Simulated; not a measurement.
## Moving the knobs of a GW run on SiO (puckered monolayer (GeS type))

A base run on SiO (puckered monolayer (GeS type)), then changed inputs.

Calculated with an electronic-structure code; G0W0 on PBE, plane waves, PAW; PAW set soft_1.

### 1. Starting point

The cell holds 4 atoms: 2 Si and 2 O. Its edges and angles: a = 4.509 Å, b = 2.686 Å, c = 27.400 Å, α = 90.0°, β = 90.0°, γ = 90.0°. Vacuum lies along c.

The structure was relaxed with PBE. The runs that relaxed it are not among those shown. The Coulomb interaction is cut off across the vacuum.

### 2. The base run: 4×6×1 mesh, 299 empty bands, screening to 54 eV, PAW set soft_1 files

Now the one-shot GW correction: screening in the RPA, then the self-energy of the levels asked for. This step takes PAW set soft_1 files.

File input.yaml:

```yaml
crystal:
  lattice:
    - [4.5089660309, 0.0, 0.0]
    - [0.0, 2.6859207781, 0.0]
    - [0.0, 0.0, 27.4]
  atoms:
    - { symbol: Si, position: [0.1910117887, 0.0, 0.5381102152] }
    - { symbol: O, position: [0.4089882113, 0.5, 0.510104564] }
    - { symbol: Si, position: [0.6910117887, 0.5, 0.4618897848] }
    - { symbol: O, position: [-0.0910117887, 0.0, 0.489895436] }
  periodic: [true, true, false]
kpoints:
  mp_grid: { grid: [4, 6, 1] }
hamiltonian:
  xc: pbe
  pseudopotentials: { kind: paw, paw: { folder: soft_1 } }
scf:
  occupations: { method: fixed }
gw:
  n_empty_bands: 299
  ecut_chi: 54.0
  qp_bands: [v2, c2]
  qp_kpoints: band_edges
  screening: { model: contour_deformation }
```

Launch:

```bash
> dft run input.yaml --threads 4 --pin off --max-ram 17510MiB --backend cpu --events-out ev --progress --plain --runs-dir out
```

Numbers of over 12 decimals in the logs are rounded to 6 here.

Output:

```text
Engine: dft, aarch64-unknown-linux-gnu
Pseudopotentials: kind: paw
Pseudopotential: Si, paw, valence charge 4, recommended cutoff 420 eV (normal), soft_1/Si.paw
Pseudopotential: O, paw, valence charge 6, recommended cutoff 420 eV (normal), soft_1/O.paw
Functional definition: PBE
  parameter kappa = 0.804
  parameter beta = 0.066725
  exchange = pbe_x(kappa = kappa, mu = beta*pi^2/3)
  correlation = pbe_c(beta = beta)
Crystal: 4 atoms, lattice volume = 331.834 Å³
Basis set: ecut = 420 eV, 6533 PW (Γ)
Bands: 14, of which v1, the nominal top of the filled ones, is band 10 counted from 1 (9 counted from 0)
Symmetry: 4 space group operations
Space group: Pmn21 (ITA 31), of the structure as read, at distance tolerance 6.9e-5 Å
k-points: 12 of 24 (time reversal used)
Non-local potential: Si, projectors of the file, l = 0: 2, l = 1: 2, l = 2: 1
Non-local potential: O, projectors of the file, l = 0: 2, l = 1: 2, l = 2: 1
PAW form: soft (Blöchl's): semilocal exchange-correlation on the pseudo side does not see the compensation charge
PAW one-centre angular grid: Si, 110 points (default); XC on 64 Gauss nodes
PAW one-centre angular grid: O, 110 points (default); XC on 64 Gauss nodes
Initial density: superposition of atomic densities (neutral atoms: chi_scale 0, normalization atom)
Initial wavefunctions: pseudopotential atomic-orbital guess
Functional: x = pbe(κ = 0.804, μ = 0.219515), c = pbe(β = 0.066725)
SCF iter   1: F=—  HF=-2409.184689 eV  |F-HF|=—  |Δ(HF+E_count)|=         —  Δρ=5.35e-2  dr2=8.87e0  ethr=3.10e-3  ⟨swp⟩=6.9  Hψ=1196  notcnv=0  defer=24
preconditioner: auto → Resta (q_TF=auto, 1.708 Å⁻¹)  ε∞=1.5  [insulator: Δε(μ)=1.419 eV  Ē_g=11.106 eV  n_scr=32 (ndim 8)  ℏωp=8.2 eV  f_vac=0.754  ε∞_Penn≈1.5  vacuum switching on, ρ_ref=8.9e-3 e/Å³]
SCF iter   2: F=—  HF=-2407.244435 eV  |F-HF|=—  |Δ(HF+E_count)|=    1.94e0  Δρ=3.02e-2  dr2=1.89e0  ethr=3.10e-3  ⟨swp⟩=5.6  Hψ=688  notcnv=0  defer=24
SCF iter   3: F=—  HF=-2406.807587 eV  |F-HF|=—  |Δ(HF+E_count)|=   4.37e-1  Δρ=8.15e-3  dr2=1.46e-1  ethr=3.10e-3  ⟨swp⟩=3.4  Hψ=466  notcnv=0  defer=24
SCF iter   4: F=—  HF=-2406.794638 eV  |F-HF|=—  |Δ(HF+E_count)|=   1.29e-2  Δρ=1.44e-3  dr2=6.72e-3  ethr=7.30e-4  ⟨swp⟩=3.1  Hψ=383  notcnv=0  defer=24
SCF iter   5: F=—  HF=-2406.794158 eV  |F-HF|=—  |Δ(HF+E_count)|=   4.80e-4  Δρ=3.27e-4  dr2=2.68e-4  ethr=3.36e-5  ⟨swp⟩=3.7  Hψ=386  notcnv=0  defer=24
SCF iter   6: F=—  HF=-2406.794216 eV  |F-HF|=—  |Δ(HF+E_count)|=   5.82e-5  Δρ=8.09e-5  dr2=2.12e-5  ethr=1.34e-6  ⟨swp⟩=3.2  Hψ=403  notcnv=0  defer=24
SCF iter   7: F=—  HF=-2406.794218 eV  |F-HF|=—  |Δ(HF+E_count)|=   2.50e-6  Δρ=1.64e-5  dr2=1.04e-6  ethr=1.06e-7  ⟨swp⟩=3.0  Hψ=306  notcnv=0  defer=24
[...]
k-point 0: bands = [... 6 lower, -9.9420, -9.6759, -8.6975, -6.5604, -2.7458, -1.7633 (-1.7633°), -0.4211, -0.3486]
  k-point 1: bands = [... 6 lower, -11.3321, -9.3388, -8.4664, -6.3317, -1.9058, -1.5663, -0.0459, 0.1281]
  k-point 2: bands = [... 6 lower, -10.8244, -9.4008, -7.2498, -5.7888, -2.9276, -1.3908, -0.2414, 0.7062]
  k-point 11: bands = [... 6 lower, -9.6699, -9.6699, -5.8414, -5.8414, -3.4292, -3.4292, -0.3175, -0.3175]
  ° read free of the cell's end (the report's vacuum.weakly_bound_levels)
--- G₀W₀: contour deformation, 6 samples at zero and on the imaginary axis and 1 off it, 24 q-points, 299 empty bands' worth ---
  eigenvalues of the whole cell's RPA ε∞ on this k-mesh (on a slab, of 1 + 4πα/V) = 1.1486, 1.9045, 4.5397; static W/v taken at q = 0 is 0.540678
  bands read: the sum over 309 bands ends inside a degenerate multiplet in 6 slots, whose members it reads at an even weight; the widest, k=3: bands 309 to 310 (counted from 1) at 1/2 each
  gw.qp_kpoints: band_edges: 7 of 12 stored k-points solved, in 1 pass; an edge of the gap read off the rows below is read off those points alone
    valence top: of the k-points left out ik 6 came nearest to being solved in a further pass, in band 10 (counted from 1, as in the quasiparticle table): it holds the edge there only if its correction is more favourable than any solved in that band by at least 0.481 eV; those differ by 0.162 eV
    conduction bottom: of the k-points left out ik 6 came nearest to being solved in a further pass, in band 11 (counted from 1, as in the quasiparticle table): it holds the edge there only if its correction is more favourable than any solved in that band by at least 1.156 eV; those differ by 0.092 eV
  `?` marks the rows in doubt; gw_qp.tsv's column doubts and the gw_qp event give each row's grounds
    ik  band        ε_KS         Σx   Σc(E_QP)       V_xc       Z   E_QP_lin       E_QP  E_QP is
     0     9     -8.6975   -23.9652     4.7592   -18.7391  0.6286    -9.1971    -9.1643  root
     0    10     -6.5604   -17.8627     2.8600   -14.5290  0.6519    -7.0529    -7.0341  root
     0    11     -2.7458    -6.5107    -4.1105   -11.2926  0.6801    -2.0306    -2.0744  root
     0    12     -1.7633    -5.8615    -3.2304    -9.6602  0.7132    -1.1692    -1.1949  root
     2     9     -7.2498   -16.4289     2.4628   -13.5766  0.6090    -7.6588    -7.6393  root
     2    10     -5.7888   -16.7984     2.0017   -14.3940  0.6620    -6.2035    -6.1915  root
     2    11     -2.9276    -7.9085    -3.7765   -12.3543  0.6670    -2.2194    -2.2582  root
     2    12     -1.3908    -8.7560    -4.2002   -13.5616  0.6066    -0.7290    -0.7853  root
[...]
4     9     -8.7701   -19.8267     4.0646   -15.4467  0.5414    -9.0948    -9.0854  root ?
[...]
8     9     -7.8821   -17.6165     3.2239   -14.0139  0.5711    -8.2797    -8.2609  root ?
     8    10     -7.8821   -17.6165     3.2239   -14.0139  0.5711    -8.2797    -8.2609  root ?
[...]
11     9     -5.8414   -15.5766     1.1900   -14.0747  0.6580    -6.1612    -6.1534  root
    11    10     -5.8414   -15.5766     1.1900   -14.0747  0.6580    -6.1612    -6.1534  root
    11    11     -3.4292    -9.5914    -2.8273   -12.9981  0.6655    -2.8157    -2.8497  root
    11    12     -3.4292    -9.5914    -2.8273   -12.9981  0.6655    -2.8157    -2.8497  root
[key lines of the parts left out:]
SCF converged after 8 iterations
Free energy (F): -2406.794218 eV
Fermi energy:    -5.466662 eV
```

Elapsed: 2.4 min, on 4 threads of Arm Neoverse V1, shared host; peak memory 2.4 GiB.

The column dr2 measures how far the density is from self-consistency, as an energy; F and HF (Harris–Foulkes) agree once it is small.

Numbers from this step:

```yaml
bands_summed: 309
plane_waves_in_the_screening_matrix: 319
q_points_in_the_mesh: 24
g0w0_gap_on_the_mesh: 2.501 eV
k_of_the_valence_top: 0, -0.5, 0
k_of_the_conduction_bottom: 0, -0.5, 0
starting_gap_on_the_mesh: 1.455 eV
z_at_the_valence_top: 0.6657
z_at_the_conduction_bottom: 0.6835
least_direct_g0w0_gap_on_the_computed_points: 2.501 eV
```

The gap on the mesh goes from 1.46 eV to 2.50 eV, a correction of +1.05 eV. Between the two edge states, bare exchange in place of the xc potential would open the gap by 5.34 eV, and correlation takes back 4.29 eV.

### 3. Variant: frequency model

Edit input.yaml of step 2 so:

```diff
@@ -23,2 +23,2 @@
   qp_kpoints: band_edges
-  screening: { model: contour_deformation }
+  screening: { model: godby_needs }
```

Output:

```text
[...]
Crystal: 4 atoms, lattice volume = 331.834 Å³
Basis set: ecut = 420 eV, 6533 PW (Γ)
Bands: 14, of which v1, the nominal top of the filled ones, is band 10 counted from 1 (9 counted from 0)
[... 1 set-up line left out ...]
[...]
k-points: 12 of 24 (time reversal used)
[...]
SCF iter   1: F=—  HF=-2409.184689 eV  |F-HF|=—  |Δ(HF+E_count)|=         —  Δρ=5.35e-2  dr2=8.87e0  ethr=3.10e-3  ⟨swp⟩=6.9  Hψ=1196  notcnv=0  defer=24
[...]
SCF iter   8: F=-2406.794218 eV  HF=-2406.794218 eV  |F-HF|=3.84e-8  |Δ(HF+E_count)|=   1.11e-7  Δρ=3.75e-6  dr2=4.78e-8  ethr=5.00e-10  ⟨swp⟩=13.3  Hψ=1244  notcnv=0
SCF 1 converged in 8 iterations: F = -2406.794218 eV  dr2 = 4.78e-8
[...]
NSCF: frozen V_eff on 12 k-points
G₀W₀ screening: q 1/12
[... further progress lines ...]
SCF converged after 8 iterations
Free energy (F): -2406.794218 eV
[...]
Internal energy: -2406.794218 eV  (E = F + TS)
E sigma→0 (E₀):  -2406.794218 eV
Fermi energy:    -5.466662 eV
[...]
--- Band table (eV; the first three rows and the last of 12) ---
  k-point 0: bands = [... 6 lower, -9.9420, -9.6759, -8.6975, -6.5604, -2.7458, -1.7633 (-1.7633°), -0.4211, -0.3486]
  k-point 1: bands = [... 6 lower, -11.3321, -9.3388, -8.4664, -6.3317, -1.9058, -1.5663, -0.0459, 0.1281]
  k-point 2: bands = [... 6 lower, -10.8244, -9.4008, -7.2498, -5.7888, -2.9276, -1.3908, -0.2414, 0.7062]
  k-point 11: bands = [... 6 lower, -9.6699, -9.6699, -5.8414, -5.8414, -3.4292, -3.4292, -0.3175, -0.3175]
  ° read free of the cell's end (the report's vacuum.weakly_bound_levels)
--- G₀W₀: ω_p = 27.4632 eV, 24 q-points, 299 empty bands' worth ---
[...]
GN-PPA: 397262/2155303 pairs with Re ω̃² < 0 across q-mesh
[...]
0     9     -8.6975   -23.9652     4.5908   -18.7391  0.7408    -9.3386    -9.3327  root
     0    10     -6.5604   -17.8627     2.7099   -14.5290  0.7532    -7.1894    -7.1842  root
     0    11     -2.7458    -6.5107    -4.0356   -11.2926  0.7765    -1.9922    -1.9995  root
     0    12     -1.7633    -5.8615    -3.1609    -9.6602  0.8081    -1.1198    -1.1254  root
     2     9     -7.2498   -16.4289     2.1774   -13.5766  0.7478    -7.9302    -7.9246  root
     2    10     -5.7888   -16.7984     1.8755   -14.3940  0.7567    -6.3206    -6.3176  root
     2    11     -2.9276    -7.9085    -3.6813   -12.3543  0.7678    -2.1563    -2.1631  root
     2    12     -1.3908    -8.7560    -3.9230   -13.5616  0.7608    -0.4858    -0.5082  root
[...]
11     9     -5.8414   -15.5766     1.0465   -14.0747  0.7584    -6.2989    -6.2969  root
    11    10     -5.8414   -15.5766     1.0465   -14.0747  0.7584    -6.2989    -6.2969  root
    11    11     -3.4292    -9.5914    -2.7372   -12.9981  0.7661    -2.7552    -2.7596  root
    11    12     -3.4292    -9.5914    -2.7372   -12.9981  0.7661    -2.7552    -2.7596  root
```

Elapsed: 2.1 min, on 4 threads; peak memory 2.5 GiB.

The G0W0 gap on the mesh is 2.708 eV.

Against the base:

```csv
setting,base,variant
frequency model,contour deformation,plasmon pole
```

```csv
quantity,variant,base
starting gap on the mesh,1.455,1.455
G0W0 gap on the mesh,2.708,2.501
least direct G0W0 gap on the computed points,2.708,2.501
Z at the valence top,0.758,0.666
Z at the conduction bottom,0.771,0.684
```

### 4. Results

```json
{"base": "2.50 eV, 2.4 min", "frequency model": "2.71 eV, 2.1 min"}
```

In words: Frequency model: the gap moves by +0.21 eV. All runs here use a coarse mesh and modest cutoffs; they test settings and are not final values. The mesh in the plane is coarse for a sheet; gap and any exciton binding can still move on denser ones.

[Paths, hosts, dates, memory and timing lines, banners, echoed tables and standing remarks are left out of the program output.]

[Logs are printed without paths, hosts, clocks, repeated set-up lines and the standing remarks that a program may print on its own settings, such as how far it seeks lower states.]

[Runs of the session that timed out or met a known fault of the program may be left out.]

[Cells called generated may have been cut or substituted from an entry of the Crystallography Open Database or the Materials Project.]

[Hosts, paths, dates, database ids (printed as entryN), source tags and the programs' standing remarks are cut or masked in the printed files.]
